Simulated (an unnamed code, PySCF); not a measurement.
Scan of Mg3 (cation, charge +1), lowest doublet found (which spin is the ground state isn't settled by this scan): linear chain of 3 equally spaced Mg atoms, symmetric stretch. Scanned: Mg-Mg spacing.

Computed with: UKS-CAM-B3LYP/cc-pVTZ = unrestricted CAM-B3LYP/cc-pVTZ in the unnamed code; FCI/cc-pVTZ = full CI/cc-pVTZ, frozen core (unnamed code); UKS-M06-2X/6-31G* = unrestricted M06-2X/6-31G*, spherical d (PySCF).

Energies in kcal/mol, each method relative to its own lowest point.

| r / Å | UKS-CAM-B3LYP/cc-pVTZ | FCI/cc-pVTZ | UKS-M06-2X/6-31G* |
|---|---|---|---|
| 2.42 | 31.6 | 35.4 | 31.0 |
| 2.67 | 9.1 | (withheld) | 8.9 |
| 2.88 | 1.6 | (withheld) | 1.5 |
| 3.10 | 0.0 | 0.0 | 0.0 |
| 3.32 | 1.7 | 1.9 | 1.9 |
| 3.56 | 5.4 | 6.1 | 5.8 |
| 3.88 | 11.2 | 13.0 | 12.0 |
| 4.25 | 17.4 | 20.8 | 18.4 |
| 4.65 | 22.8 | (withheld) | 23.5 |
| 5.27 | 28.1 | 36.0 | 28.4 |
| 5.89 | 30.6 | 40.8 | 30.8 |
| 6.82 | 31.9 | 44.4 | 31.9 |
| 7.75 | 32.1 | (withheld) | 31.9 |
| 8.99 | 31.8 | (withheld) | 31.5 |
| 10.54 | 31.4 | 46.9 | 31.0 |

Task: Complete the blanks.

Result: 
- 2.67, FCI/cc-pVTZ: 10.6
- 2.88, FCI/cc-pVTZ: 2.0
- 4.65, FCI/cc-pVTZ: 27.9
- 7.75, FCI/cc-pVTZ: 45.9
- 8.99, FCI/cc-pVTZ: 46.6

The scan ran from 2.17 to 10.54; beyond the range shown the relaxed coordinates jump or full CI changes its symmetry label.
